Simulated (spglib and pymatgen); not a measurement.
Space group R-3, hexagonal axes (No. 148); a = b = 9.1445 Å, c = 11.2537 Å, α = β = 90.00°, γ = 120.00°

| atom | site | symmetry | x | y | z |
|---|---|---|---|---|---|
| Lu | 3a | -3. | 0.0000 | 0.0000 | 0.0000 |
| Mo | 18f | 1 | 0.0184 | 0.1773 | 0.4004 |
| S | 6c | 3. | 0.0000 | 0.0000 | 0.2349 |
| S | 18f | 1 | 0.3816 | 0.0029 | 0.2512 |

**Question.** Compute the powder pattern for neutron radiation (λ = 1.5401 Å).

**Answer.** Simulated powder pattern, neutron, λ = 1.5401 Å (kinematic, ideal powder, no thermal factors, coherent scattering alone; the 30 strongest lines at most, above 1 %, up to 2θ = 90°):

```csv
2θ (°),I/Imax (%),hkl
13.66,55,(1 0 -1 1)
19.33,20,(0 1 -1 2)
19.39,17,(1 1 -2 0)
30.88,35,(3 -1 -2 1)+(2 1 -3 1)
33.88,52,(3 -2 -1 2)+(1 2 -3 2)
41.67,44,(0 1 -1 5)
41.86,75,(4 -3 -1 1)+(1 3 -4 1)
44.13,54,(2 1 -3 4)+(3 -1 -2 4)
44.22,31,(3 1 -4 2)+(4 -1 -3 2)
46.46,100,(2 2 -4 3)+(4 -2 -2 3)
48.48,19,(0006)
50.85,17,(5 -2 -3 1)+(3 2 -5 1)
52.90,26,(5 -3 -2 2)+(2 3 -5 2)
52.92,12,(1 4 -5 0)+(4 1 -5 0)
60.60,44,(3 2 -5 4)+(5 -2 -3 4)
64.15,31,(4 -2 -2 6)+(2 2 -4 6)
71.38,39,(6 0 -6 0)
72.82,29,(4 -3 -1 7)+(1 3 -4 7)
72.95,16,(5 0 -5 5)
73.08,14,(4 3 -7 1)+(7 -3 -4 1)
74.44,16,(3 -2 -1 8)+(1 2 -3 8)
74.78,19,(2 5 -7 0)+(5 2 -7 0)
79.65,38,(1 5 -6 5)+(6 -5 -1 5)
79.77,16,(1 6 -7 1)+(7 -6 -1 1)
81.09,13,(3 1 -4 8)+(4 -1 -3 8)
87.44,12,(1 0 -1 10)
87.63,15,(5 -3 -2 8)
87.94,29,(5 3 -8 2)+(8 -3 -5 2)
89.16,38,(2 2 -4 9)+(4 -2 -2 9)
89.54,14,(4 4 -8 3)+(8 -4 -4 3)
```

Structure: Materials Project mp-1104347, relaxed with DFT. (spglib and pymatgen; tolerance 0.01 Å.)
